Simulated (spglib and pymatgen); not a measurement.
# ZrFe2: a form to analyse

A powder of ZrFe2 is hexagonal.

Simulated powder pattern, Co Kα, λ = 1.79026 Å (kinematic, ideal powder, no thermal factors, no anomalous dispersion; the 18 strongest lines at most, above 1 %, up to 2θ = 90°):

```tsv
2θ (°)	I/Imax (%)
39.93	14
41.76	44
45.45	59
49.06	19
49.39	100
50.39	51
51.37	17
51.69	13
52.57	13
71.25	4.0
75.00	4.7
76.24	7.8
78.66	3.5
78.85	23
81.68	3.6
81.79	23
83.33	8.0
86.14	22
```

### Question
What lattice and cell parameters give these lines?

### Answer
Centring P, a = 5.0231 Å, b = 5.0231 Å, c = 16.4264 Å, α = 90.00°, β = 90.00°, γ = 120.00°. Lines: 39.93° (1 0 -1 5), 41.76° (1 1 -2 0), 45.45° (1 0 -1 6), 49.06° (2 0 -2 1), 49.39° (1 1 -2 4), 50.39° (2 0 -2 2), 51.37° (1 0 -1 7), 51.69° (0008), 52.57° (2 0 -2 3), 71.25° (1 0 -1 10), 75.00° (2 1 -3 5), 76.24° (3 0 -3 0), 78.66° (1 0 -1 11), 78.85° (2 1 -3 6), 81.68° (0 0 0 12), 81.79° (3 0 -3 4), 83.33° (2 1 -3 7), 86.14° (2 0 -2 10). The structure behind the pattern has space group P6₃/mmc (No. 194); the lines alone need not fix it.

The structure is the DFT-relaxed one (GGA, GGA+U or r2SCAN) of Materials Project entry mp-1190681. Analysis: spglib and pymatgen, 0.01 Å.
